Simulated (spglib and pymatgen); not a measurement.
Space group Pnma (No. 62); a = 5.456 Å, b = 7.459 Å, c = 5.242 Å, α = 90.00°, β = 90.00°, γ = 90.00°

```csv
atom,site,symmetry,x,y,z
Yb,4c,.m.,0.4435,0.2500,0.0126
Cr,4a,-1,0.0000,0.0000,0.0000
O,8d,1,0.2000,0.0432,0.2931
O,4c,.m.,0.0238,0.2500,0.9164
```

### Question
List the strongest reflections for Cu Kα radiation (λ = 1.54184 Å).

### Answer
Simulated powder pattern, Cu Kα, λ = 1.54184 Å (kinematic, ideal powder, no thermal factors, no anomalous dispersion; the 30 strongest lines at most, above 1 %, up to 2θ = 90°):

| 2θ (°) | I/Imax (%) | hkl |
|---|---|---|
| 23.53 | 27 | (101) |
| 23.86 | 16 | (020) |
| 26.43 | 17 | (111) |
| 32.83 | 21 | (200) |
| 33.76 | 100 | (121) |
| 34.21 | 26 | (002) |
| 35.02 | 12 | (210) |
| 40.99 | 10 | (220) |
| 42.14 | 16 | (022) |
| 43.57 | 5.8 | (131) |
| 48.14 | 21 | (202) |
| 48.84 | 15 | (040) |
| 49.61 | 6.4 | (230) |
| 49.76 | 11 | (212) |
| 54.83 | 16 | (311) |
| 54.90 | 6.7 | (141) |
| 59.21 | 8.3 | (321) |
| 60.10 | 8.2 | (240) |
| 60.96 | 21 | (123) |
| 60.97 | 11 | (042) |
| 61.64 | 4.6 | (232) |
| 66.10 | 8.7 | (331) |
| 70.13 | 4.6 | (410) |
| 71.00 | 11 | (242) |
| 72.06 | 3.4 | (004) |
| 76.70 | 5.1 | (313) |
| 80.40 | 5.6 | (412) |
| 81.50 | 8.2 | (161) |
| 86.37 | 4.6 | (351) |
| 86.61 | 4.4 | (333) |

Structure: Materials Project mp-1207582, relaxed with DFT. (spglib and pymatgen; tolerance 0.01 Å.)
